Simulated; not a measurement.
Cartesian coordinates (Å):
```xyz
13

Ga     0.0008    -0.0011    -0.0007
Al    -1.2696     2.0395     1.1496
Al     0.8346     2.4446    -0.6541
Al    -0.8375    -2.4438     0.6558
Al     1.6130    -1.4319     1.5635
Al    -1.6137     1.4311    -1.5634
Al     1.3460     1.3415     1.8664
Al    -0.7874    -0.3531     2.5204
Al     1.2684    -2.0421    -1.1481
Al    -1.3457    -1.3395    -1.8709
Al     0.7899     0.3556    -2.5193
Al     2.6182     0.2976    -0.3984
Al    -2.6171    -0.2983     0.3991
```
Charge -1, spin multiplicity 1.

Problem. Give the charge on the central atom (Mulliken), HOMO and total energy at the level CAM-B3LYP-D3(BJ)/def2-SVPD // B3LYP-D3(BJ)/def2-SVP run with an electronic-structure code.

Solution. 
```yaml
charge on the central atom (Mulliken): -10.31 e
HOMO: -3.18 eV
total_energy: -4833.1942 Ha
```
